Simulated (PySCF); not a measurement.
trifluoroiodomethane (CF₃I), SMILES C(F)(I)(F)F. Atoms are numbered in the order given.

```xyz
5

F     -1.0783    -0.6225    -1.6548
C      0.0000     0.0000    -1.2011
F      1.0783    -0.6225    -1.6548
F      0.0000     1.2451    -1.6548
I      0.0000     0.0000     0.9790
```

The structure is a stationary point at r2SCAN-D4/def2-SVP. The def2 effective core potentials stand for the cores of I; spin–orbit coupling is left out.

The numbers are results of PySCF with TDA-PBE/def2-SVPD, not measurements.

Vertical excitations; the highest root listed may be one member of a degenerate set. Isolated molecule, no solvent. State labels are in the subgroup Cs.

```tsv
state	symmetry	energy (eV)	λ (nm)	f	main pairs
S1	A'	4.46	278	0.000	HOMO→LUMO (degenerate set)
S2	A"	4.46	278	0.000	HOMO−1→LUMO (degenerate set)
S3	A"	7.11	174	0.133	HOMO−1→LUMO+1 (degenerate set)
S4	A'	7.11	174	0.133	HOMO→LUMO+1 (degenerate set)
S5	A'	7.50	165	0.163	HOMO−2→LUMO 61 %, HOMO−1→LUMO+5 13 %, HOMO→LUMO+6 13 %
S6	A"	7.54	164	0.000	HOMO−3→LUMO 100 %
S7	A'	7.64	162	0.009	HOMO→LUMO+2 (degenerate set)
S8	A"	7.64	162	0.009	HOMO−1→LUMO+2 (degenerate set)
S9	A"	7.85	158	0.000	HOMO→LUMO+3, HOMO−1→LUMO+4 (degenerate set)
S10	A'	7.85	158	0.000	HOMO−1→LUMO+3, HOMO→LUMO+4 (degenerate set)
T1	A'	3.75	331	0	HOMO→LUMO (degenerate set)
T2	A"	3.75	331	0	HOMO−1→LUMO (degenerate set)
T3	A'	5.58	222	0	HOMO−2→LUMO 99 %
T4	A"	6.87	181	0	HOMO−1→LUMO+1 98 %
```
Triplets are in the Tamm–Dancoff approximation.
